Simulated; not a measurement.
# Mg on Pt(100): change of the work function, part 3 of 4

Aim: the work function of Pt(100) at several coverages of Mg (hollow site), and the dipole that each adsorbate carries.

Plane-wave DFT, PBE, built-in PAW.

So far, work function, upper face (eV): step 2 (the clean slab) 5.66; step 3 (37 atoms, coverage 0.111 ML, cell 3x3) 4.33.

**4. Adsorbate added, k-mesh 6×6×1, coverage 0.25 ML**

System of this step: Mg/Pt(100). The cell holds 17 atoms: 16 Pt and 1 Mg. Cell: a = 5.544 Å, b = 5.544 Å, c = 26.012 Å, α = 90.0°, β = 90.0°, γ = 90.0°. Vacuum lies along c.

Another coverage, to see how the dipoles act on each other as their distance changes.

File input.yaml:

```yaml
crystal:
  lattice:
    - [5.5437171646, 0.0, 0.0]
    - [0.0, 5.5437171646, 0.0]
    - [0.0, 0.0, 26.0117955033]
  atoms:
    - { symbol: Pt, position: [0.25, 0.25, 0.3459968766] }
    - { symbol: Pt, position: [0.0, 0.0, 0.4213473075] }
    - { symbol: Pt, position: [0.25, 0.25, 0.4984299625] }
    - { symbol: Pt, position: [0.0, 0.0, 0.5742969139] }
    - { symbol: Pt, position: [0.25, 0.75, 0.3459968766] }
    - { symbol: Pt, position: [0.0, 0.5, 0.4213473075] }
    - { symbol: Pt, position: [0.25, 0.75, 0.4984299625] }
    - { symbol: Pt, position: [0.0, 0.5, 0.5742969139] }
    - { symbol: Pt, position: [0.75, 0.25, 0.3459968766] }
    - { symbol: Pt, position: [0.5, 0.0, 0.4213473075] }
    - { symbol: Pt, position: [0.75, 0.25, 0.4984299625] }
    - { symbol: Pt, position: [0.5, 0.0, 0.5742969139] }
    - { symbol: Pt, position: [0.75, 0.75, 0.3459968766] }
    - { symbol: Pt, position: [0.5, 0.5, 0.4213473075] }
    - { symbol: Pt, position: [0.75, 0.75, 0.4984299625] }
    - { symbol: Pt, position: [0.5, 0.5, 0.5742969139] }
    - { symbol: Mg, position: [0.25, 0.25, 0.6540031234] }
kpoints:
  mp_grid: { grid: [6, 6, 1] }
hamiltonian:
  xc: pbe
scf:
  occupations: { method: fermi_dirac, width: 0.1 }
  convergence: { dr2_threshold: 1.0e-08 }
efield:
  axis: 3
  dipole_correction: true
  ramp_position: 0.97
  ramp_width: 0.06
relax:
  f_tol: 0.02
  max_steps: 60
  constraints: [{ sites: [0, 1, 4, 5, 8, 9, 12, 13] }]
output:
  dos: { projected: true, e_range: [-8, 4] }
  write_potential: true
  write_density: true
  volumetric_format: npy
  elf: true
```

Run with:

```sh
dft run input.yaml --threads 4 --pin off --max-ram 16384MiB --backend cpu --events-out ev --progress --plain --runs-dir out
```

Numbers of over 12 decimals in the logs are rounded to 6 here.

The log of the run:

```text
[...]
Crystal: 17 atoms, lattice volume = 799.415 Å³
Basis set: ecut = 420 eV, 15667 PW (Γ), exchange–correlation on 80×80×360 points (8 copies of the dense FFT grid, shifted against one another)
Bands: 179, of which v1, the nominal top of the filled ones, is band 149 counted from 1 (148 counted from 0)
Symmetry: 8 space group operations
[...]
k-points: 10 of 36
[...]
SCF iter   1: F=—  HF=-202287.235647 eV  |F-HF|=—  |Δ(HF+E_count)|=         —  Δρ=1.10e-2  dr2=1.38e1  ethr=1.77e-3  p=0.344 e·Å  D=7.79e-2 V/Å  ΔV_dip=-2.03 eV  dr2_dipole=4.11e0  V_vac-E_F(+/−)=3.06/5.09 eV  ⟨swp⟩=7.5  Hψ=7344  notcnv=0  defer=81
[...]
SCF iter  13: F=-202287.027797 eV  HF=-202287.027797 eV  |F-HF|=8.88e-9  |Δ(HF+E_count)|=   6.13e-8  Δρ=3.99e-7  dr2=2.03e-9  ethr=3.36e-12  p=0.436 e·Å  D=9.88e-2 V/Å  ΔV_dip=-2.57 eV  dr2_dipole=1.15e-12  V_vac-E_F(+/−)=3.08/5.65 eV  ⟨swp⟩=17.9  Hψ=13438  notcnv=0
SCF 1 converged in 13 iterations: F = -202287.027797 eV  dr2 = 2.03e-9
[...]
relax step   1: F+E_penalty+E_count = -202287.02779662 eV  Δ(F+E_penalty+E_count) = +0.000e0 eV  max|allowed force component| = 1.636e0 eV/Å  Δτ_max = 0.0000 Å  (13 SCF iters, accepted)
[...]
SCF iter  11: F=-202287.350464 eV  HF=-202287.350464 eV  |F-HF|=1.37e-8  |Δ(HF+E_count)|=   5.15e-8  Δρ=4.79e-7  dr2=5.87e-9  ethr=1.00e-12  p=0.431 e·Å  D=9.76e-2 V/Å  ΔV_dip=-2.54 eV  dr2_dipole=1.19e-10  V_vac-E_F(+/−)=3.12/5.66 eV  ⟨swp⟩=14.9  Hψ=12235  notcnv=0
SCF 2 converged in 11 iterations: F = -202287.350464 eV  dr2 = 5.87e-9
[...]
relax step   2: F+E_penalty+E_count = -202287.35046428 eV  Δ(F+E_penalty+E_count) = -3.227e-1 eV  max|allowed force component| = 6.886e-1 eV/Å  Δτ_max = 0.1991 Å  (11 SCF iters, accepted)
[...]
SCF iter  12: F=-202287.390091 eV  HF=-202287.390091 eV  |F-HF|=1.08e-8  |Δ(HF+E_count)|=   1.62e-8  Δρ=4.19e-7  dr2=3.25e-9  ethr=1.11e-12  p=0.402 e·Å  D=9.09e-2 V/Å  ΔV_dip=-2.36 eV  dr2_dipole=3.95e-11  V_vac-E_F(+/−)=3.30/5.66 eV  ⟨swp⟩=15.0  Hψ=12279  notcnv=0
SCF 3 converged in 12 iterations: F = -202287.390091 eV  dr2 = 3.25e-9
relax step   3: F+E_penalty+E_count = -202287.39009100 eV  Δ(F+E_penalty+E_count) = -3.963e-2 eV  max|allowed force component| = 3.909e-1 eV/Å  Δτ_max = 0.1945 Å  (12 SCF iters, accepted)
[...]
relax step   4: F+E_penalty+E_count = -202287.40238630 eV  Δ(F+E_penalty+E_count) = -1.230e-2 eV  max|allowed force component| = 3.645e-2 eV/Å  Δτ_max = 0.0540 Å  (10 SCF iters, accepted)
SCF iter   1: F=—  HF=-202287.403325 eV  |F-HF|=—  |Δ(HF+E_count)|=         —  Δρ=1.32e-4  dr2=1.18e-3  ethr=1.34e-7  p=0.410 e·Å  D=9.28e-2 V/Å  ΔV_dip=-2.41 eV  dr2_dipole=4.01e-4  V_vac-E_F(+/−)=3.24/5.66 eV  ⟨swp⟩=3.1  Hψ=3617  notcnv=0  defer=9
[...]
SCF iter   8: F=-202287.402540 eV  HF=-202287.402540 eV  |F-HF|=1.40e-8  |Δ(HF+E_count)|=   7.73e-8  Δρ=1.98e-7  dr2=5.66e-10  ethr=3.36e-12  p=0.411 e·Å  D=9.30e-2 V/Å  ΔV_dip=-2.42 eV  dr2_dipole=5.03e-11  V_vac-E_F(+/−)=3.24/5.66 eV  ⟨swp⟩=12.2  Hψ=12232  notcnv=0
SCF 5 converged in 8 iterations: F = -202287.402540 eV  dr2 = 5.66e-10
relax step   5: F+E_penalty+E_count = -202287.40253953 eV  Δ(F+E_penalty+E_count) = -1.532e-4 eV  max|allowed force component| = 2.919e-3 eV/Å  Δτ_max = 0.0036 Å  (8 SCF iters, accepted)
[...]
WARN: The input density's exchange-correlation potential varies sharply where the density is thin. Do not read a vacuum level from v_tot or v_xc, or from such a field of the output density. On a cell that repeats whose density bears no net charge and no dipole along the vacuum's axis use v_es (v_loc + v_h of the components); under efield.dipole_correction with no amplitude use v_es + v_field, which holds any external [...]
SCF converged after 8 iterations
Free energy (F): -202287.402540 eV
[...]
Internal energy: -202286.532433 eV  (E = F + TS)
E sigma→0 (E₀):  -202286.967486 eV
Entropy (-TS):   -0.870107 eV (-51.183 meV/atom)
Fermi energy:    4.161499 eV
Dipole field:    D = 0.093034 V/Å  (p = 0.411010 e·Å, saw-weighted, corrected)
Work function:   Φ+ = 3.2394 eV   Φ− = 5.6594 eV
[...]
--- Forces (eV/Å), atoms counted from 1 ---
  atom   1  Pt    -0.00000000    -0.00000000    -0.09898755
  atom   2  Pt     0.06390040     0.06390040     0.09049661
  atom   3  Pt     0.00000000    -0.00000000     0.00225751
  atom   4  Pt    -0.00104130    -0.00104130     0.00187620
  atom   5  Pt    -0.00000000     0.00000000    -0.08979070
  atom   6  Pt     0.06390040    -0.06390040     0.09049661
  atom   7  Pt    -0.00000000    -0.00000000    -0.00213297
  atom   8  Pt    -0.00104130     0.00104130     0.00187620
  atom   9  Pt    -0.00000000     0.00000000    -0.08979070
  atom  10  Pt    -0.06390040     0.06390040     0.09049661
  atom  11  Pt     0.00000000    -0.00000000    -0.00213297
  atom  12  Pt     0.00104130    -0.00104130     0.00187620
  atom  13  Pt    -0.00000000     0.00000000    -0.08350556
  atom  14  Pt    -0.06390040    -0.06390040     0.09049661
  atom  15  Pt    -0.00000000    -0.00000000    -0.00291907
  atom  16  Pt     0.00104130     0.00104130     0.00187620
  atom  17  Mg    -0.00000000     0.00000000    -0.00248675
  max |Σ_I F_I| component: 2.49e-6 eV/Å
--- Band table (eV; the first three rows and the last of 10) ---
  k-point 0: bands = [... 145 lower, 4.2881, 4.3680, 4.3680, 4.7187, 4.7502, 5.0162, 5.0896, 5.0896, ... 26 higher]
  k-point 1: bands = [... 145 lower, 4.1501, 4.1754, 4.3296, 4.3414, 4.3690, 4.4424, 4.5888, 4.8190, ... 26 higher]
  k-point 2: bands = [... 145 lower, 4.0630, 4.0843, 4.1140, 4.1760, 4.2083, 4.3387, 4.4010, 4.4419, ... 26 higher]
  k-point 9: bands = [... 145 lower, 3.2669, 3.2669, 3.2830, 4.1032, 4.1093, 4.1093, 4.1956, 4.2246, ... 26 higher]
--- Relaxed structure (5 steps of the walk, 5 accepted, 0 SCFs on fresh bases) ---
  F+E_penalty+E_count = -202287.40253953 eV   max|allowed force component| = 2.919e-3 eV/Å
  atoms:
    - { symbol: Pt, position: [0.25, 0.25, 0.3459968766] }
    - { symbol: Pt, position: [0.0, 0.0, 0.421347] }
    - { symbol: Pt, position: [0.25, 0.25, 0.499505] }
    - { symbol: Pt, position: [-0.00492005, -0.00492005, 0.576315] }
    - { symbol: Pt, position: [0.25, 0.75, 0.3459968766] }
    - { symbol: Pt, position: [0.0, 0.5, 0.421347] }
    - { symbol: Pt, position: [0.25, 0.75, 0.499030] }
    - { symbol: Pt, position: [-0.00492005, 0.504920, 0.576315] }
    - { symbol: Pt, position: [0.75, 0.25, 0.3459968766] }
    - { symbol: Pt, position: [0.5, 0.0, 0.421347] }
    - { symbol: Pt, position: [0.75, 0.25, 0.499030] }
    - { symbol: Pt, position: [0.504920, -0.00492005, 0.576315] }
    - { symbol: Pt, position: [0.75, 0.75, 0.3459968766] }
    - { symbol: Pt, position: [0.5, 0.5, 0.421347] }
    - { symbol: Pt, position: [0.75, 0.75, 0.497880] }
    - { symbol: Pt, position: [0.504920, 0.504920, 0.576315] }
    - { symbol: Mg, position: [0.25, 0.25, 0.641086] }
```

It took 4.1 min on 4 threads of Arm Neoverse V1, shared host; peak memory 3.5 GiB; 16 min of CPU time.

The steps of the relaxation:

```csv
step,energy less that of the first step (eV),largest force component (eV/Å)
1,0.0000,1.6362
2,-0.3227,0.6886
3,-0.3623,0.3909
4,-0.3746,0.0364
5,-0.3747,0.0029
```

The run keeps the 8 symmetry operations that it works with, so distortions that break them were not tested.

The atoms that moved most (Å):

```csv
atom,dx,dy,dz,length
Mg17,0.000,0.000,-0.336,0.336
Pt4,-0.027,-0.027,0.052,0.065
Pt12,0.027,-0.027,0.052,0.065
Pt8,-0.027,0.027,0.052,0.065
Pt16,0.027,0.027,0.052,0.065
Pt3,0.000,0.000,0.028,0.028
Pt7,0.000,0.000,0.016,0.016
Pt11,0.000,0.000,0.016,0.016
```

The relaxed structure:

```xyz
17
Lattice="5.5437 0.0000 0.0000 0.0000 5.5437 0.0000 0.0000 0.0000 26.0118" Properties=species:S:1:pos:R:3
Pt    1.3859    1.3859    9.0000
Pt    0.0000    0.0000   10.9600
Pt    1.3859    1.3859   12.9930
Pt   -0.0273   -0.0273   14.9910
Pt    1.3859    4.1578    9.0000
Pt    0.0000    2.7719   10.9600
Pt    1.3859    4.1578   12.9807
Pt   -0.0273    2.7991   14.9910
Pt    4.1578    1.3859    9.0000
Pt    2.7719    0.0000   10.9600
Pt    4.1578    1.3859   12.9807
Pt    2.7991   -0.0273   14.9910
Pt    4.1578    4.1578    9.0000
Pt    2.7719    2.7719   10.9600
Pt    4.1578    4.1578   12.9507
Pt    2.7991    2.7991   14.9910
Mg    1.3859    1.3859   16.6758
```

This step gave:

```
energy at zero smearing        : -202286.9675 eV
work function, upper face      : 3.239 eV
work function, lower face      : 5.659 eV
dipole along the normal        : 0.4110 e·Å
step between the vacuum levels : -2.420 eV
```

The density of states has structure finer than the step of the table below, so its rows give means over 0.25 eV, whole bins alone (the curve runs from -8 to 1.98 eV). Peaks (eV: height): -4.900: 48.1, -4.600: 54.0, -3.190: 41.4, -2.980: 58.5, -2.080: 62.3, -0.270: 42.1, 0.030: 42.6.

Density of states against energy, zero at the Fermi level; means over each step:

```csv
energy (eV),density of states (states/eV a cell)
-7.75,1.51
-7.50,2.78
-7.25,3.25
-7.00,4.09
-6.75,6.49
-6.50,10.2
-6.25,10.9
-6.00,19.2
-5.75,21.6
-5.50,23.0
-5.25,19.6
-5.00,18.0
-4.75,14.8
-4.50,21.4
-4.25,23.9
-4.00,25.4
-3.75,23.1
-3.50,23.1
-3.25,34.0
-3.00,31.0
-2.75,21.7
-2.50,19.1
-2.25,30.9
-2.00,29.6
-1.75,22.8
-1.50,27.5
-1.25,29.6
-1.00,26.2
-0.75,30.4
-0.50,27.7
-0.25,24.5
0.00,29.9
0.25,16.9
0.50,9.13
0.75,7.95
1.00,5.80
1.25,5.70
1.50,5.32
1.75,6.16
```

Projected DOS per atom over height of the atomic layer and energy from the Fermi level. Layers: Pt4 Pt4 Pt4 Pt4 Mg from below.

Values in states/eV, 22 rows by 5 columns, each cell a mean:
```
0.23 0.29 0.29 0.25 0.37
0.26 0.21 0.22 0.27 0.48
0.41 0.29 0.30 0.39 0.46
0.74 0.71 0.73 0.59 0.25
1.76 1.83 1.75 1.37 0.22
2.11 1.63 1.38 1.71 0.18
2.20 1.30 1.24 1.98 0.13
2.04 1.11 1.54 2.16 0.21
1.85 1.23 1.27 1.79 0.19
2.38 0.97 1.32 2.38 0.17
1.64 1.02 1.03 1.91 0.29
1.83 2.18 2.04 1.82 0.17
1.21 1.33 1.45 1.53 0.20
1.22 1.58 1.64 1.49 0.09
1.04 1.20 1.18 1.17 0.04
0.88 1.26 1.18 0.94 0.04
0.98 1.86 1.68 0.94 0.06
0.69 1.73 1.65 0.67 0.08
0.29 0.93 0.91 0.36 0.04
0.19 0.49 0.45 0.21 0.03
0.12 0.27 0.24 0.14 0.02
0.05 0.15 0.14 0.06 0.01
```
Columns: height of the atomic layer (Å) from 9 to 16.7 (not evenly spaced); rows upwards: energy from the Fermi level (eV) from -7.96 to 1.95.

Electrostatic potential energy in the ca plane at fractional y = 0.250, with atoms of Pt and Mg within 0.2 Å of it. With pseudopotentials it is smooth inside the atoms' cores, unlike the true potential.

Ten even steps from '0' (-72 eV) to '9' (9 eV), each cell a mean:
```
99888999999998889999999999999999999999999999
98544799999985457999999999999999999999999999
96200489999851014899999999999999999999999999
85000389999840003899999999999999999999999999
96201489999961015899999999999999999999999999
98645799999985457999999999999999999999999999
99888999999998889999999999999999999999999999
99999999999999999999999999999999999999999999
99767899999997678999999888899999999999999999
97312589999973126899998645789999999999999999
95100389999850003899997301689999999999999999
95100389999850003899997301689999999999999999
97312689999973126899998645789999999999999999
99767899999997678999999888899999999999999999
99999999999999999999999999999999999999999999
```
Columns run along c (16.0 Å, from fractional 0.30 to 0.92 of the cell; values clipped at the 3rd and 97th percentile), rows up along a (5.5 Å). Atoms in or near the plane, at fractional coordinates: Pt at (0.35, 0.25), Pt at (0.50, 0.25), Pt at (0.35, 0.75), Pt at (0.50, 0.75), Mg at (0.64, 0.25).

Valence density in the ca plane at fractional y = 0.250, with atoms of Pt and Mg within 0.2 Å of it. It is the smooth field of the valence electrons, not physical close to the nuclei.

Values in units of 1e0 e/Å³, 8 rows by 16 columns, each cell a mean:
```
0.4 1.4 0.3 0.3 0.6 1.3 0.3 0.2 0.1 0.0 0.0 0.0 0.0 0.0 0.0 0.0
2.3 8.0 0.8 0.2 2.7 7.7 0.7 0.1 0.0 0.0 0.0 0.0 0.0 0.0 0.0 0.0
1.7 5.9 0.6 0.2 2.0 5.7 0.6 0.2 0.1 0.0 0.0 0.0 0.0 0.0 0.0 0.0
0.3 0.7 0.3 0.3 0.4 0.6 0.3 0.3 0.1 0.0 0.0 0.0 0.0 0.0 0.0 0.0
0.4 1.4 0.3 0.3 0.5 1.3 0.3 0.3 0.3 0.1 0.0 0.0 0.0 0.0 0.0 0.0
2.3 8.0 0.8 0.2 2.6 7.8 0.7 0.2 6.2 5.7 0.0 0.0 0.0 0.0 0.0 0.0
1.7 5.9 0.6 0.2 1.9 5.8 0.6 0.2 3.4 3.0 0.0 0.0 0.0 0.0 0.0 0.0
0.3 0.7 0.3 0.3 0.4 0.6 0.3 0.3 0.2 0.1 0.0 0.0 0.0 0.0 0.0 0.0
```
Columns run along c (16.0 Å, from fractional 0.30 to 0.92 of the cell), rows up along a (5.5 Å). Atoms in or near the plane, at fractional coordinates: Pt at (0.35, 0.25), Pt at (0.50, 0.25), Pt at (0.35, 0.75), Pt at (0.50, 0.75), Mg at (0.64, 0.25).

ELF in the ca plane at fractional y = 0.250, with atoms of Pt and Mg within 0.2 Å of it. It is the smooth field of the valence electrons, not physical close to the nuclei.

Ten even steps from '0' (0.00) to '9' (0.67), each cell a mean:
```
34443333333333433333444555443210000000000000
34676433333346764333333332211000000000000000
46999743222369997432222111000000000000000000
47999853112479998432111110000000000000000000
46899743222369997432222111000000000000000000
34676433333346764333333332211000000000000000
34443333333333433333444555443210000000000000
34443333443333433333455544455421000000000000
34454333333334543333454210135642100000000000
45788643222357985332331254114763200000000000
47999853212379998422221545403764210000000000
47999853212379998422221545403764210000000000
45788643223357885332331244114753100000000000
34454333333334543333454211135642100000000000
34443333443333433333455544455421000000000000
```
Columns run along c (16.0 Å, from fractional 0.30 to 0.92 of the cell), rows up along a (5.5 Å). Atoms in or near the plane, at fractional coordinates: Pt at (0.35, 0.25), Pt at (0.50, 0.25), Pt at (0.35, 0.75), Pt at (0.50, 0.75), Mg at (0.64, 0.25).

The relaxation took 5 steps and lowered the energy by 0.37 eV; the largest force on the free atoms ends at 0.0029 eV/Å.

By hand: a sheet of dipoles makes a step −p/(ε₀A) in the electron's potential. With e/ε₀ = 180.95 V·Å, p = 0.4110 e·Å and A = 30.73 Å², that is −180.95 × (0.4110) / 30.73 = -2.420 eV, and the two vacuum levels of the run differ by -2.420 eV.

The covered face has 3.24 eV, -2.42 eV against the clean one; the bare back face has moved by +0.01 eV, a measure of how thin the slab is.

**5. The covered slab, k-mesh 6×6×1, coverage 0.5 ML**

System of this step: Mg/Pt(100). The cell holds 18 atoms: 16 Pt and 2 Mg. Cell: a = 5.544 Å, b = 5.544 Å, c = 26.012 Å, α = 90.0°, β = 90.0°, γ = 90.0°. Vacuum lies along c.

Another coverage, to see how the dipoles act on each other as their distance changes.

Edit input.yaml of step 4 so:

```diff
@@ -23,2 +23,3 @@
     - { symbol: Mg, position: [0.25, 0.25, 0.6540031234] }
+    - { symbol: Mg, position: [0.75, 0.75, 0.6540031234] }
 kpoints:
```

The log of the run:

```text
[...]
Crystal: 18 atoms, lattice volume = 799.415 Å³
Basis set: ecut = 420 eV, 15667 PW (Γ), exchange–correlation on 80×80×360 points (8 copies of the dense FFT grid, shifted against one another)
Bands: 185, of which v1, the nominal top of the filled ones, is band 154 counted from 1 (153 counted from 0)
Symmetry: 16 space group operations
[...]
- { symbol: Pt, position: [3.2843320816918116e-18, 0.5, 0.577900] }
[...]
- { symbol: Pt, position: [0.75, 0.75, 0.3459968766] }
    - { symbol: Pt, position: [0.5, 0.5, 0.421347] }
    - { symbol: Pt, position: [0.75, 0.75, 0.498615] }
    - { symbol: Pt, position: [0.5, 0.5, 0.577900] }
    - { symbol: Mg, position: [0.25, 0.25, 0.644621] }
    - { symbol: Mg, position: [0.75, 0.75, 0.644621] }
[key lines of the parts left out:]
SCF converged after 11 iterations
Free energy (F): -204212.896960 eV
Fermi energy:    4.624803 eV
Dipole field:    D = 0.112864 V/Å  (p = 0.498617 e·Å, saw-weighted, corrected)
Work function:   Φ+ = 2.7300 eV   Φ− = 5.6658 eV
```

Elapsed: 3.6 min, on 4 threads; peak memory 3.6 GiB.

[end of part 3 of 4]

[Logs are printed without paths, hosts, clocks, repeated set-up lines and the standing remarks that a program may print on its own settings, such as how far it seeks lower states.]

[Hosts, paths, dates, database ids (printed as entryN), source tags and the programs' standing remarks are cut or masked in the printed files.]

[Maps of the electrostatic potential energy from the program leave out the sawtooth potential of an applied field or a dipole correction, so their vacuum need not be flat; planar profiles and work functions include it.]

[The density of states shown here was stored with 400 of the rows of the run's finer table, so its peaks can read low, often by over a quarter, or be missed, and its means over a window can be off by a tenth or more.]
